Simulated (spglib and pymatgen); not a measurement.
Space group I4/mcm (No. 140); a = 8.403 Å, b = 8.403 Å, c = 14.474 Å, α = 90.00°, β = 90.00°, γ = 90.00°

```json
[
 {"atom": "Tl", "site": "4a", "symmetry": "422", "x": "0.0000", "y": "0.0000", "z": "0.2500"},
 {"atom": "Tl", "site": "8h", "symmetry": "m.2m", "x": "0.1589", "y": "0.3411", "z": "0.0000"},
 {"atom": "Fe", "site": "4b", "symmetry": "-42m", "x": "0.0000", "y": "0.5000", "z": "0.2500"},
 {"atom": "Cl", "site": "4c", "symmetry": "4/m..", "x": "0.0000", "y": "0.0000", "z": "0.0000"},
 {"atom": "Cl", "site": "16l", "symmetry": "..m", "x": "0.3457", "y": "0.1543", "z": "0.1557"}
]
```

### Question
List the strongest reflections for Cu Kα radiation (λ = 1.54184 Å).

### Answer
Simulated powder pattern, Cu Kα, λ = 1.54184 Å (kinematic, ideal powder, no thermal factors, no anomalous dispersion; the 30 strongest lines at most, above 1 %, up to 2θ = 90°):

| 2θ (°) | d (Å) | I/Imax (%) | hkl |
|---|---|---|---|
| 12.23 | 7.237 | 7.8 | (002) |
| 19.33 | 4.592 | 33 | (112) |
| 24.47 | 3.637 | 56 | (211) |
| 24.50 | 3.634 | 65 | (202) |
| 24.60 | 3.619 | 41 | (004) |
| 30.08 | 2.971 | 21 | (220) |
| 30.14 | 2.965 | 100 | (213) |
| 33.73 | 2.657 | 48 | (310) |
| 39.23 | 2.296 | 18 | (224) |
| 39.29 | 2.293 | 24 | (215) |
| 40.35 | 2.235 | 9.5 | (116) |
| 42.19 | 2.142 | 27 | (314) |
| 43.25 | 2.092 | 21 | (206) |
| 44.91 | 2.018 | 9.0 | (411) |
| 44.93 | 2.018 | 20 | (402) |
| 47.60 | 1.910 | 18 | (332) |
| 48.44 | 1.879 | 15 | (420) |
| 48.49 | 1.877 | 17 | (413) |
| 50.37 | 1.812 | 7.1 | (217) |
| 50.44 | 1.809 | 8.6 | (008) |
| 55.07 | 1.668 | 15 | (424) |
| 58.24 | 1.584 | 15 | (406) |
| 59.59 | 1.551 | 7.2 | (521) |
| 60.48 | 1.531 | 16 | (336) |
| 62.06 | 1.496 | 12 | (318) |
| 62.56 | 1.485 | 16 | (523) |
| 62.85 | 1.479 | 11 | (219) |
| 66.79 | 1.401 | 9.4 | (600) |
| 72.35 | 1.306 | 8.7 | (604) |
| 72.53 | 1.303 | 7.7 | (428) |

The structure is the DFT-relaxed one (GGA, GGA+U or r2SCAN) of Materials Project entry mp-27334. (spglib and pymatgen; tolerance 0.01 Å.)
